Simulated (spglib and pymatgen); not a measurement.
Space group P4/nmm, origin choice 1 (No. 129); a = b = 4.3204 Å, c = 10.0234 Å, α = β = γ = 90.00°

```json
[
 {"atom": "La", "site": "2c", "symmetry": "4mm", "x": "0.0000", "y": "0.5000", "z": "0.2470"},
 {"atom": "As", "site": "2a", "symmetry": "-4m2", "x": "0.0000", "y": "0.0000", "z": "0.0000"},
 {"atom": "As", "site": "2c", "symmetry": "4mm", "x": "0.5000", "y": "0.0000", "z": "0.3611"},
 {"atom": "Ir", "site": "2b", "symmetry": "-4m2", "x": "0.5000", "y": "0.5000", "z": "0.5000"},
 {"atom": "Ir", "site": "2c", "symmetry": "4mm", "x": "0.5000", "y": "0.0000", "z": "0.1163"}
]
```

**Question.** Do the factor-group analysis of the Γ-point phonons.

**Answer.** Point group 4/mmm, 10 atoms in the primitive cell, 30 modes. Γ = 3A1g + 2B1g + 5Eg + 5A2u + 5Eu. Acoustic: A2u + Eu. IR active: 4A2u + 4Eu. Raman active: 3A1g + 2B1g + 5Eg. Silent: none. (Labels as in phonopy's character tables, standard setting.)

Coordinates from mp-1078889 of the Materials Project (computed, not measured). Analysis: spglib and pymatgen, 0.01 Å.
